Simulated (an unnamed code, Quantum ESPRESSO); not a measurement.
# Ballistic conductance of 12 atomic-chain junctions in two codes

Do pwcond's layer matching and a second code's give the same conductance at the Fermi level?

Set-up. Quantum ESPRESSO 7.5 (pw.x, pwcond.x; lead and junction from one periodic cell, ewind 4 Ry, epsproj 1e-5, nz1 7) and the unnamed code (PAW) on the same atoms. Geometries are as built. G counts both spins, in G₀ = 2e²/h = 77.48 µS.

Results:

```tsv
junction	level of pw.x	lead channels per spin	pwcond (G₀)	unnamed code (G₀)	ratio	resistance (kΩ)
C chain with one atom pushed 0.5 Å aside at constant bond length	PBE, GBRV ultrasoft	2.00	1.96	1.96	1.00	6.59
C2 in line between two Ga chains	PBEsol, GBRV ultrasoft	3.00	1.94	1.87	1.04	6.64
B chain with one P atom in line	PBEsol, GBRV ultrasoft	2.00	1.94	1.94	1.00	6.64
B chain with one bond drawn out by 0.3 Å	PBE, GBRV ultrasoft	2.00	1.91	1.9	1.01	6.76
C2 chain between two Sn chains	PBE, GBRV ultrasoft	3.00	1.89	1.89	1.00	6.82
C2 in line between two Al chains	LDA, GBRV ultrasoft	2.00	1.85	1.77	1.05	6.99
C4 chain between two Mo chains	PBE, GBRV ultrasoft	6.00	1.84	1.84	1.00	7.01
C4 chain between two W chains	LDA, JTH PAW	6.00	1.82	1.81	1.01	7.08
CO in line between two Sb chains ‡	LDA, GBRV ultrasoft	3.00	1.76	1.68	1.04	7.34
Al chain with one bond drawn out by 0.6 Å	PBE, GBRV ultrasoft	2.00	1.76	1.63	1.08	7.35
C chain with one B atom in line	PBE, GBRV ultrasoft	2.00	1.75	1.7	1.03	7.37
C4 chain between two Al chains	LDA, GBRV ultrasoft	2.00	1.74	1.62	1.08	7.41
```

What this shows: The conductance spans 1.74 to 1.96 G₀. The codes agree within 5 % on 10 and within 15 % on 12 of 12 junctions; the widest gap is a ratio of 1.08 (C4 chain between two Al chains). By hand, for the first row: R = 12.906 kΩ / 1.96 = 6.59 kΩ.

What the numbers leave out: ‡ marks rows that fail one of these tests: mean channel counts within 15 %, counts alike on 88 % of the mesh's weight, T within a factor of two, a step under 100 meV across the lead's period. They stay in the counts above, and unmarked rows can lie close to these limits. Rows without a moment ran or ended unpolarised, and spin-orbit coupling is left out; chains of 4d and 5d metals may be magnetic. Leads are short and chains strain pwcond's reduced basis. For early runs T was read anew from pwcond's own table, since our parser had counted it twice. Rows were grouped by the size of G.

Wall times in the study that this comes from, which may hold more runs than are used here, on shared hosts:

| program | run | level | formula | atoms | k-mesh | cutoff | hardware | runs | wall time |
| --- | --- | --- | --- | --- | --- | --- | --- | --- | --- |
| unnamed code | SCF and transmission | PBE | C | 13 | 1×1×4 | 420 eV | 2 threads of Arm Neoverse V1 | 1 | 18 s |
| unnamed code | SCF and transmission | PBEsol | Ga5C; B12P | 12 to 13 | 1×1×4 | 420 eV | 2 threads of Arm Neoverse V1 | 2 | 26 to 92 s each |
| unnamed code | SCF and transmission | PBE | B; BC12 | 12 to 13 | 1×1×4 | 420 eV | 2 threads of Arm Neoverse N1 | 2 | 32 to 36 s each |
| unnamed code | SCF and transmission | PBE | Sn5C; Al | 12 | 1×1×4 | 420 eV | 2 threads of Arm Neoverse V2 | 2 | 32 to 72 s each |
| unnamed code | SCF and transmission | LDA | Al6C; Sb8CO | 10 to 14 | 1×1×4 | 420 eV | 2 threads of Arm Neoverse V2 | 2 | 42 to 86 s each |
| unnamed code | SCF and transmission | PBE | Mo7C2 | 18 | 1×1×4 | 420 eV | 4 threads of Arm Neoverse V2 | 1 | 56 s |
| unnamed code | SCF and transmission | LDA | W7C2 | 18 | 1×1×4 | 420 eV | 4 threads of Arm Neoverse V2 | 1 | 50 s |
| unnamed code | SCF and transmission | LDA | Al3C | 16 | 1×1×4 | 420 eV | 2 threads of Arm Neoverse V1 | 1 | 68 s |

Each time is that of one step. Some steps read the files of earlier runs, which need not all be listed here.

[Logs are printed without paths, hosts, clocks, repeated set-up lines and the standing remarks that a program may print on its own settings, such as how far it seeks lower states.]
